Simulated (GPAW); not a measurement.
# 1 ML Cr on Nb(110), 3 substrate layers: which magnetic order is lowest

A self-consistent run ends on one state, which hangs on the start. Several orders of 1 ML Cr on Nb(110), 3 substrate layers are started in GPAW and their energies compared.

Program: GPAW 26.7.0. Level of theory: PBE; plane waves with GPAW's PAW setups, scalar-relativistic. Results are calculated unless marked as measured.

**1. The structure**

The cell holds 4 atoms: 3 Nb and 1 Cr. Cell: a = 2.882 Å, b = 2.882 Å, c = 20.859 Å, α = 90.0°, β = 90.0°, γ = 109.5°. pseudomorphic film on the substrate's lattice, hard-sphere layer spacings, unrelaxed, 14 A of vacuum. Vacuum lies along c.

**2. Order 1, typed as ferro +**

Parallel moments need no larger cell; this start tests for a ferromagnetic state only.

Input file order1.py:

```python
import json
import numpy as np
from ase import Atoms
from ase.parallel import paropen, parprint
from gpaw import GPAW

atoms = Atoms(['Nb', 'Nb', 'Nb', 'Cr'],
    cell=[[1.66395, -2.353181, 0.0],
         [1.66395, 2.353181, 0.0],
         [0.0, 0.0, 20.859321]],
    scaled_positions=[[0.0, 0.0, 0.335581],
         [0.5, 0.5, 0.448393],
         [0.0, 0.0, 0.561205],
         [0.5, 0.5, 0.664419]],
    pbc=True,
    magmoms=[0.0, 0.0, 0.0, 2.5])
atoms.calc = GPAW(mode={'name': 'pw', 'ecut': 500},
    xc='PBE',
    kpts={'size': (12, 12, 1), 'gamma': True},
    occupations={'name': 'fermi-dirac', 'width': 0.05},
    convergence={'density': 1e-05, 'energy': 1e-05},
    maxiter=250,
    symmetry={'tolerance': 1e-4},
    txt='order1.txt')
e = atoms.get_potential_energy(force_consistent=True)
res = {'free_energy': e, 'energy_sigma0': atoms.get_potential_energy(), 'fermi_energy': atoms.calc.get_fermi_level()}
res['moments'] = atoms.get_magnetic_moments().tolist()
res['total'] = atoms.get_magnetic_moment()
parprint('site moments (muB):', np.round(res['moments'], 3))
parprint(f"total moment: {res['total']:.3f} muB")
parprint(f'free energy: {e:.6f} eV')
atoms.calc.write('order1.gpw')
with paropen('results.json', 'w') as f:
    json.dump(res, f)
```

On the command line:

```
OMP_NUM_THREADS=1 mpirun -n 4 gpaw python order1.py > order1.log
```

Numbers of over 12 decimals in the logs are rounded to 6 here.

The program printed:

```text
site moments (muB): [-0.029 -0.004 -0.313  2.989]
total moment: 3.091 muB
free energy: -37.687857 eV

--- order1.txt ---
Input parameters:
  mode=PW(ecut=500),
  convergence={'density': 1e-05, 'energy': 1e-05},
  kpts=MonkhorstPack(size=(12, 12, 1), gamma=True),
  maxiter=250,
  occupations=Occupations(name='fermi-dirac', width=0.05),
  symmetry=Symmetry(tolerance=0.0001),
  xc=XC(name='PBE')

Diagonalizing LCAO Hamiltonian
Converting LCAO to pw mode

           Cr

       Nb

           Nb

       Nb

Atoms  # Å, Bohr magnetons
|   | symbol |        x |        y |         z |    initial magnetic moments |
|---|--------|----------|----------|-----------|-----------------------------|
| 0 |     Nb | 0.000000 | 0.000000 |  6.999992 | ( 0.0000,  0.0000,  0.0000) |
| 1 |     Nb | 1.663950 | 0.000000 |  9.353174 | ( 0.0000,  0.0000,  0.0000) |
| 2 |     Nb | 0.000000 | 0.000000 | 11.706355 | ( 0.0000,  0.0000,  0.0000) |
| 3 |     Cr | 1.663950 | 0.000000 | 13.859329 | ( 0.0000,  0.0000,  2.5000) |

Unit cell  # Å
| periodic |        x |         y |         z |   lengths |     angles |
|----------|----------|-----------|-----------|-----------|------------|
|      yes | 1.663950 | -2.353181 |  0.000000 |  2.882046 |  90.000000 |
|      yes | 1.663950 |  2.353181 |  0.000000 |  2.882046 |  90.000000 |
|      yes | 0.000000 |  0.000000 | 20.859321 | 20.859321 | 109.471229 |

Number of symmetries: 4

BZ-sampling:
  Number of BZ points: 144
  Number of IBZ points: 43

  Monkhorst-Pack size: [12, 12, 1]
  Monkhorst-Pack shift: [0.041667, 0.041667, 0.0]

K-points  # in reciprocal-cell coordinates
|     |                                coordinates |     weight |
|-----|--------------------------------------------|------------|
|   0 | ( -0.00000000,  -0.00000000,   0.00000000) | 0.00694444 |
|   1 | (  0.08333333,  -0.08333333,   0.00000000) | 0.01388889 |
|   2 | (  0.08333333,  -0.00000000,   0.00000000) | 0.02777778 |
|   3 | (  0.08333333,   0.08333333,   0.00000000) | 0.01388889 |
|   4 | (  0.16666667,  -0.16666667,   0.00000000) | 0.01388889 |
|   5 | (  0.16666667,  -0.08333333,   0.00000000) | 0.02777778 |
|   6 | (  0.16666667,  -0.00000000,   0.00000000) | 0.02777778 |
|   7 | (  0.16666667,   0.08333333,   0.00000000) | 0.02777778 |
|   8 | (  0.16666667,   0.16666667,   0.00000000) | 0.01388889 |
|   9 | (  0.25000000,  -0.25000000,   0.00000000) | 0.01388889 |
| ... |                                            |            |
|  42 | (  0.50000000,   0.50000000,   0.00000000) | 0.00694444 |

Plane wave coefficients: 4177
Cutoff: 500.0 eV

Spin-components: 2 (collinear spins)
Bands:           33
Projectors:      24
Spin-degeneracy: 1
Datatype:        complex128

Parallelization:
  kpt:    4
  domain: 1
  band:   1

Density:
  Valence electrons: 45.0
  Components: 2
  Grid points: [ 15  15 108]
  Charge: 0.0  # |e|

Potential:
  Grid points: [ 15  15 108]

species:
  Nb:
    name:    Niobium
    Z:       41.0
    valence: 13
    core:    28
    charge:  0.0  # [|e|]
    compensation charges:
      type: gauss
      rc: 0.40  # [Å]
      lmax: 2
    cutoffs:
      filter: 2.35  # [Å]
      core: 1.51  # [Å]
    projectors
    | kind |    occ | energy [eV] | rcut [Å] |
    |------|--------|-------------|----------|
    |   4s |  2.000 |     -58.361 |    1.323 |
    |   5s |  1.000 |      -3.980 |    1.323 |
    |   4p |  6.000 |     -34.526 |    1.323 |
    |   5p |  0.000 |      -1.111 |    1.323 |
    |   4d |  4.000 |      -3.041 |    1.244 |
    |    d |        |      24.171 |    1.244 |

    Using partial waves for Nb as LCAO basis

  Cr:
    name:    Chromium
    Z:       24.0
    valence: 6
    core:    18
    charge:  0.0  # [|e|]
    compensation charges:
      type: gauss
      rc: 0.35  # [Å]
      lmax: 2
    cutoffs:
      filter: 2.14  # [Å]
      core: 3.04  # [Å]
    projectors
    | kind |    occ | energy [eV] | rcut [Å] |
    |------|--------|-------------|----------|
    |   4s |  1.000 |      -4.007 |    1.164 |
    |   4p |  0.000 |      -0.989 |    1.217 |
    |   3d |  5.000 |      -2.913 |    1.111 |
    |    s |        |      23.205 |    1.164 |
    |    p |        |      26.223 |    1.217 |
    |    d |        |      24.299 |    1.111 |

    Using partial waves for Cr as LCAO basis

Reference energy: -340300.820817  # eV

eigensolver:
  PPCG
  Converge bands: occupied
  niter=2

density mixing:
  MSR1-Mixer
  Pratt-step length: 0.05
  Maximum mixing coefficient: 0.75
  Old densities: 10
  SVD Regularization: 0.005
  Good broyden scale: 1.0
  Trust region scale: 1.0
  Backstep threshold: 4.0
  History deletion threshold: 6.0
  Fourier metric: weight=20.0, sigma=0.015

occupation numbers:
  Fermi-Dirac:
    width: 0.0500  # eV

poisson solver:
  ecut: 4000.0  # eV

xc functional:
  name: PBE with 2 nearest neighbor stencil

convergence criteria:
- Maximum integral of absolute [dens]ity change: 1e-05 electrons / valence electron
- Maximum [total energy] change in last 3 cyles: 1e-05 eV / valence electron
- Maximum integral of absolute [eigenst]ate change: 4e-08 eV^2 / valence electron
maximum number of iterations: 250

SCF iterations
|iter     |      energy | eigst |  dens |  magmom |
|---------|-------------|-------|-------|---------|
|iter:   1|       0s |  -47.738267 | +0.10 |       |  +2.4916|
|iter:   2|       2s | -103.764343 | +0.67 | -0.58 |  +2.4077|
|iter:   3|       5s |  -40.157721 | +0.27 | -0.32 |  +2.4081|
|iter:   4|       8s |  -39.505523 | -0.31 | -0.82 |  +2.4026|
|iter:   5|      11s |  -39.292713 | -0.67 | -0.91 |  +2.3062|
|iter:   6|      14s |  -38.843151 | -1.54 | -0.91 |  +2.2838|
|iter:   7|      17s |  -38.478821 | -1.40 | -0.93 |  +2.2128|
|iter:   8|      20s |  -37.691319 | -1.59 | -1.05 |  +2.1492|
|iter:   9|      23s |  -37.640959 | -2.00 | -1.25 |  +2.1274|
|iter:  10|      25s |  -37.593187 | -1.79 | -1.27 |  +2.0980|
[... 14 iterations left out ...]
|iter:  25|      68s |  -37.667458c| -5.90 | -3.35 |  +3.1001|
|iter:  26|      71s |  -37.667479c| -6.30 | -3.67 |  +3.0960|
|iter:  27|      74s |  -37.667499c| -6.61 | -3.84 |  +3.0935|
|iter:  28|      77s |  -37.667496c| -6.76 | -4.13 |  +3.0923|
|iter:  29|      80s |  -37.667499c| -7.10 | -4.13 |  +3.0922|
|iter:  30|      82s |  -37.667506c| -7.54c| -4.45 |  +3.0918|
|iter:  31|      84s |  -37.667500c| -7.61c| -4.42 |  +3.0917|
|iter:  32|      85s |  -37.667502c| -7.66c| -4.64 |  +3.0914|
|iter:  33|      87s |  -37.667503c| -7.59c| -4.59 |  +3.0912|
|iter:  34|      88s |  -37.667503c| -8.28c| -5.03c|  +3.0911|

Converged in 34 steps
Energy contributions relative to reference atoms: (reference = -340300.820817)

Energy contributions:
  Kinetic:         -23.016123
  Coulomb:           3.878020
  Zero:             -0.020773
  External:          0.000000
  Xc:              -18.488273
  Entropy:          -0.040709
  Spinorbit:         0.000000
  ----------------------------
  Free energy:     -37.687857
  Extrapolated:    -37.667503

dipole moment: (-24.356045, -0.000000, 0.088120)  # |e|*Ang

Total magnetic moment: (0.000000, 0.000000, 3.091093)

Local magnetic moments
|        x |        y |         z |
|----------|----------|-----------|
| 0.000000 | 0.000000 | -0.029113 |  # Nb   0
| 0.000000 | 0.000000 | -0.004277 |  # Nb   1
| 0.000000 | 0.000000 | -0.313172 |  # Nb   2
| 0.000000 | 0.000000 |  2.988566 |  # Cr   3

Fermi level: 2.385
Eigenvalues  # (at kpt = [-0.000, -0.000, 0.000])
| band index |      eig [eV] | occ [0-1] |      eig [eV] | occ [0-1] |
|------------|---------------|-----------|---------------|-----------|
|          0 |       -52.287 |     1.000 |       -52.307 |     1.000 |
|        ... |               |           |               |           |
|         14 |        -1.442 |     1.000 |        -1.299 |     1.000 |
|         15 |        -1.220 |     1.000 |        -0.876 |     1.000 |
|         16 |         0.340 |     1.000 |         0.817 |     1.000 |
|         17 |         0.951 |     1.000 |         1.321 |     1.000 |
|         18 |         1.011 |     1.000 |         1.952 |     1.000 |
|         19 |         1.420 |     1.000 |         2.173 |     0.986 |
|         20 |         1.677 |     1.000 |         2.441 |     0.246 |
|         21 |         1.709 |     1.000 |         2.950 |     0.000 |
|         22 |         2.018 |     0.999 |         2.997 |     0.000 |
|         23 |         2.050 |     0.999 |         3.321 |     0.000 |
|         24 |         2.407 |     0.392 |         3.378 |     0.000 |
|         25 |         2.661 |     0.004 |         3.984 |     0.000 |
|         26 |         2.843 |     0.000 |         4.132 |     0.000 |
|         27 |         3.413 |     0.000 |         4.713 |     0.000 |
|         28 |         3.682 |     0.000 |         4.973 |     0.000 |
|         29 |         4.956 |     0.000 |         5.228 |     0.000 |
|        ... |               |           |               |           |
|         32 |         5.997 |     0.000 |         6.260 |     0.000 |

No gap
No difference between direct/indirect transitions
```

The job ended after 97 s (4 MPI ranks of Intel Xeon Platinum 8488C (Sapphire Rapids), shared host; peak memory 1.1 GiB).

Spin moment in the augmentation sphere by atom:

```
atom  spin moment in the augmentation sphere (μB)
 Nb1                                        -0.03
 Nb2                                         0.00
 Nb3                                        -0.31
 Cr4                                         2.99
```

This step gave:

```
magnetization : 3.091 μB
final state   : ferromagnetic
```

After 34 cycles the largest moment stands at 2.99 μB.

**3. Start 2: antiferro q=(1/2,1/2,0) +-**

Another pattern of signs weighs the neighbour shells otherwise.

This order needs a doubled cell of 8 atoms. Its mesh is chosen so that both cells sample the same points.

Input file order2.py:

```python
import json
import numpy as np
from ase import Atoms
from ase.parallel import paropen, parprint
from gpaw import GPAW

atoms = Atoms(['Nb', 'Nb', 'Nb', 'Nb', 'Nb', 'Nb', 'Cr', 'Cr'],
    cell=[[3.3279, -4.706362, 0.0],
         [3.3279, 0.0, 0.0],
         [0.0, 0.0, 20.859321]],
    scaled_positions=[[0.0, 0.0, 0.335581],
         [0.5, 0.0, 0.335581],
         [0.0, 0.5, 0.448393],
         [0.5, 0.5, 0.448393],
         [0.0, 0.0, 0.561205],
         [0.5, 0.0, 0.561205],
         [0.0, 0.5, 0.664419],
         [0.5, 0.5, 0.664419]],
    pbc=True,
    magmoms=[0.0, 0.0, 0.0, 0.0, 0.0, 0.0, 2.5, -2.5])
atoms.calc = GPAW(mode={'name': 'pw', 'ecut': 500},
    xc='PBE',
    kpts={'size': (6, 12, 1), 'gamma': True},
    occupations={'name': 'fermi-dirac', 'width': 0.05},
    convergence={'density': 1e-05, 'energy': 1e-05},
    maxiter=250,
    symmetry={'tolerance': 1e-4},
    txt='order2.txt')
e = atoms.get_potential_energy(force_consistent=True)
res = {'free_energy': e, 'energy_sigma0': atoms.get_potential_energy(), 'fermi_energy': atoms.calc.get_fermi_level()}
res['moments'] = atoms.get_magnetic_moments().tolist()
res['total'] = atoms.get_magnetic_moment()
parprint('site moments (muB):', np.round(res['moments'], 3))
parprint(f"total moment: {res['total']:.3f} muB")
parprint(f'free energy: {e:.6f} eV')
atoms.calc.write('order2.gpw')
with paropen('results.json', 'w') as f:
    json.dump(res, f)
```

On the command line:

```
OMP_NUM_THREADS=1 mpirun -n 4 gpaw python order2.py > order2.log
```

The program printed:

```text
site moments (muB): [ 0.011 -0.011 -0.03   0.03  -0.2    0.2    2.986 -2.986]
total moment: 0.000 muB
free energy: -75.897190 eV

--- order2.txt ---
Input parameters:
  mode=PW(ecut=500),
  convergence={'density': 1e-05, 'energy': 1e-05},
  kpts=MonkhorstPack(size=(6, 12, 1), gamma=True),
  maxiter=250,
  occupations=Occupations(name='fermi-dirac', width=0.05),
  symmetry=Symmetry(tolerance=0.0001),
  xc=XC(name='PBE')

Diagonalizing LCAO Hamiltonian
Converting LCAO to pw mode

             Cr
               Cr
         Nb

           Nb
             Nb

               Nb
         Nb
           Nb

Atoms  # Å, Bohr magnetons
|   | symbol |        x |         y |         z |    initial magnetic moments |
|---|--------|----------|-----------|-----------|-----------------------------|
| 0 |     Nb | 0.000000 |  0.000000 |  6.999992 | ( 0.0000,  0.0000,  0.0000) |
| 1 |     Nb | 1.663950 | -2.353181 |  6.999992 | ( 0.0000,  0.0000,  0.0000) |
| 2 |     Nb | 1.663950 |  0.000000 |  9.353174 | ( 0.0000,  0.0000,  0.0000) |
| 3 |     Nb | 3.327900 | -2.353181 |  9.353174 | ( 0.0000,  0.0000,  0.0000) |
| 4 |     Nb | 0.000000 |  0.000000 | 11.706355 | ( 0.0000,  0.0000,  0.0000) |
| 5 |     Nb | 1.663950 | -2.353181 | 11.706355 | ( 0.0000,  0.0000,  0.0000) |
| 6 |     Cr | 1.663950 |  0.000000 | 13.859329 | ( 0.0000,  0.0000,  2.5000) |
| 7 |     Cr | 3.327900 | -2.353181 | 13.859329 | ( 0.0000,  0.0000, -2.5000) |

Unit cell  # Å
| periodic |        x |         y |         z |   lengths |    angles |
|----------|----------|-----------|-----------|-----------|-----------|
|      yes | 3.327900 | -4.706362 |  0.000000 |  5.764092 | 90.000000 |
|      yes | 3.327900 |  0.000000 |  0.000000 |  3.327900 | 90.000000 |
|      yes | 0.000000 |  0.000000 | 20.859321 | 20.859321 | 54.735614 |

Number of symmetries: 2

BZ-sampling:
  Number of BZ points: 72
  Number of IBZ points: 38

  Monkhorst-Pack size: [6, 12, 1]
  Monkhorst-Pack shift: [0.083333, 0.041667, 0.0]

Plane wave coefficients: 8328
Cutoff: 500.0 eV

Spin-components: 2 (collinear spins)
Bands:           58
Projectors:      48
Spin-degeneracy: 1
Datatype:        complex128

Parallelization:
  kpt:    4
  domain: 1
  band:   1

Density:
  Valence electrons: 90.0
  Components: 2
  Grid points: [ 30  18 108]
  Charge: 0.0  # |e|

Potential:
  Grid points: [ 30  18 108]

[... setups left out ...]
Reference energy: -680601.641634  # eV

eigensolver:
  PPCG
  Converge bands: occupied
  niter=2

density mixing:
  MSR1-Mixer
  Pratt-step length: 0.05
  Maximum mixing coefficient: 0.75
  Old densities: 10
  SVD Regularization: 0.005
  Good broyden scale: 1.0
  Trust region scale: 1.0
  Backstep threshold: 4.0
  History deletion threshold: 6.0
  Fourier metric: weight=20.0, sigma=0.015

occupation numbers:
  Fermi-Dirac:
    width: 0.0500  # eV

poisson solver:
  ecut: 4000.0  # eV

xc functional:
  name: PBE with 2 nearest neighbor stencil

convergence criteria:
- Maximum integral of absolute [dens]ity change: 1e-05 electrons / valence electron
- Maximum [total energy] change in last 3 cyles: 1e-05 eV / valence electron
- Maximum integral of absolute [eigenst]ate change: 4e-08 eV^2 / valence electron
maximum number of iterations: 250

SCF iterations
|iter     |      energy | eigst |  dens |  magmom |
|---------|-------------|-------|-------|---------|
|iter:   1|       0s |  -95.789958 | +0.17 |       |  -0.0000|
|iter:   2|      12s | -192.878014 | +1.06 | -0.59 |  +0.0000|
|iter:   3|      24s |  -84.825940 | +0.11 | -0.41 |  +0.0000|
|iter:   4|      35s |  -80.519221 | +0.16 | -0.77 |  +0.0000|
|iter:   5|      47s |  -79.036640 | -0.54 | -0.87 |  -0.0000|
|iter:   6|      59s |  -78.248649 | -0.92 | -0.95 |  -0.0000|
|iter:   7|      71s |  -77.200887 | -0.94 | -0.98 |  -0.0000|
|iter:   8|      83s |  -76.481578 | -1.51 | -1.09 |  -0.0000|
|iter:   9|      95s |  -75.448037 | -1.35 | -1.20 |  +0.0000|
|iter:  10|     107s |  -75.456780 | -1.99 | -1.43 |  +0.0000|
[... 15 iterations left out ...]
|iter:  26|     301s |  -75.854565c| -6.10 | -3.72 |  +0.0001|
|iter:  27|     313s |  -75.854570c| -6.42 | -4.00 |  -0.0000|
|iter:  28|     325s |  -75.854566c| -6.55 | -4.10 |  +0.0001|
|iter:  29|     337s |  -75.854567c| -6.99 | -4.28 |  +0.0000|
|iter:  30|     349s |  -75.854569c| -7.20 | -4.39 |  +0.0000|
|iter:  31|     361s |  -75.854568c| -7.56c| -4.54 |  +0.0000|
|iter:  32|     367s |  -75.854571c| -7.68c| -4.71 |  +0.0000|
|iter:  33|     373s |  -75.854573c| -7.58c| -4.91 |  +0.0000|
|iter:  34|     379s |  -75.854568c| -7.90c| -4.69 |  +0.0000|
|iter:  35|     385s |  -75.854571c| -8.17c| -5.00c|  +0.0000|

Converged in 35 steps
Energy contributions relative to reference atoms: (reference = -680601.641634)

Energy contributions:
  Kinetic:         -51.629549
  Coulomb:          12.277286
  Zero:             -0.029511
  External:          0.000000
  Xc:              -36.430178
  Entropy:          -0.085237
  Spinorbit:         0.000000
  ----------------------------
  Free energy:     -75.897190
  Extrapolated:    -75.854571

dipole moment: (-93.278504, 63.027913, 0.113276)  # |e|*Ang

Total magnetic moment: (0.000000, 0.000000, 0.000008)

Local magnetic moments
|        x |        y |         z |
|----------|----------|-----------|
| 0.000000 | 0.000000 |  0.010815 |  # Nb   0
| 0.000000 | 0.000000 | -0.010817 |  # Nb   1
| 0.000000 | 0.000000 | -0.029814 |  # Nb   2
| 0.000000 | 0.000000 |  0.029815 |  # Nb   3
| 0.000000 | 0.000000 | -0.199877 |  # Nb   4
| 0.000000 | 0.000000 |  0.199880 |  # Nb   5
| 0.000000 | 0.000000 |  2.986318 |  # Cr   6
| 0.000000 | 0.000000 | -2.986318 |  # Cr   7

Fermi level: 2.295
Eigenvalues  # (at kpt = [0.000, -0.000, 0.000])
| band index |      eig [eV] | occ [0-1] |      eig [eV] | occ [0-1] |
|------------|---------------|-----------|---------------|-----------|
|          0 |       -52.401 |     1.000 |       -52.401 |     1.000 |
|        ... |               |           |               |           |
|         35 |         0.688 |     1.000 |         0.688 |     1.000 |
|         36 |         1.025 |     1.000 |         1.025 |     1.000 |
|         37 |         1.354 |     1.000 |         1.354 |     1.000 |
|         38 |         1.384 |     1.000 |         1.384 |     1.000 |
|         39 |         1.510 |     1.000 |         1.510 |     1.000 |
|         40 |         1.592 |     1.000 |         1.592 |     1.000 |
|         41 |         1.876 |     1.000 |         1.876 |     1.000 |
|         42 |         2.253 |     0.696 |         2.253 |     0.696 |
|         43 |         2.387 |     0.135 |         2.387 |     0.135 |
|         44 |         2.729 |     0.000 |         2.729 |     0.000 |
|         45 |         2.735 |     0.000 |         2.735 |     0.000 |
|         46 |         2.851 |     0.000 |         2.851 |     0.000 |
|         47 |         3.377 |     0.000 |         3.377 |     0.000 |
|         48 |         3.447 |     0.000 |         3.447 |     0.000 |
|         49 |         3.670 |     0.000 |         3.670 |     0.000 |
|         50 |         3.952 |     0.000 |         3.952 |     0.000 |
|        ... |               |           |               |           |
|         57 |         5.296 |     0.000 |         5.296 |     0.000 |

No gap
No difference between direct/indirect transitions
```

Elapsed: 6.8 min, on 4 MPI ranks; peak memory 2 GiB.

Spin moment in the augmentation sphere by atom:

```
atom  spin moment in the augmentation sphere (μB)
 Nb1                                         0.01
 Nb2                                        -0.01
 Nb3                                        -0.03
 Nb4                                         0.03
 Nb5                                        -0.20
 Nb6                                         0.20
 Cr7                                         2.99
 Cr8                                        -2.99
```

Read from the output:

| Property | Result |
| --- | --- |
| magnetization | 0 μB |
| final state | antiferromagnetic |

It lies 261 meV a seeded atom under the first start, and its largest moment is 2.99 μB against 2.99 μB.

[end of part 1 of 2]

[Logs and program files are shortened in this print: banners, set-up blocks, solver, clock and traceback lines can be left out without a mark of their own.]

[Logs are printed without paths, hosts, clocks, repeated set-up lines and the standing remarks that a program may print on its own settings, such as how far it seeks lower states.]

[Hosts, paths, dates, database ids (printed as entryN), source tags and the programs' standing remarks are cut or masked in the printed files.]

[Where a cell is said to come from a database of computed structures, the database is the Materials Project.]
